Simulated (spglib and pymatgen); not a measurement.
Space group P4₂/n, origin choice 1 (No. 86); a = 7.658 Å, b = 7.658 Å, c = 4.007 Å, α = 90.00°, β = 90.00°, γ = 90.00°

```tsv
atom	site	symmetry	x	y	z
La	2a	-4..	0.0000	0.0000	0.0000
B	8g	1	0.3350	0.2176	0.1103
Os	8g	1	0.6065	0.1455	0.1104
```

### Question
Generate every atomic position in the conventional cell.

### Answer
18 atoms, in fractional coordinates:

```tsv
atom	x	y	z
La	0.0000	0.0000	0.0000
La	0.5000	0.5000	0.5000
B	0.1650	0.2824	0.3897
B	0.2176	0.6650	0.8897
B	0.2824	0.8350	0.6103
B	0.3350	0.2176	0.1103
B	0.6650	0.7824	0.1103
B	0.7176	0.1650	0.6103
B	0.7824	0.3350	0.8897
B	0.8350	0.7176	0.3897
Os	0.1065	0.6455	0.3896
Os	0.1455	0.3935	0.8896
Os	0.3545	0.1065	0.6104
Os	0.3935	0.8545	0.1104
Os	0.6065	0.1455	0.1104
Os	0.6455	0.8935	0.6104
Os	0.8545	0.6065	0.8896
Os	0.8935	0.3545	0.3896
```

The structure is the DFT-relaxed one (GGA, GGA+U or r2SCAN) of Materials Project entry mp-1188221. By spglib and pymatgen, symprec 0.01 Å.
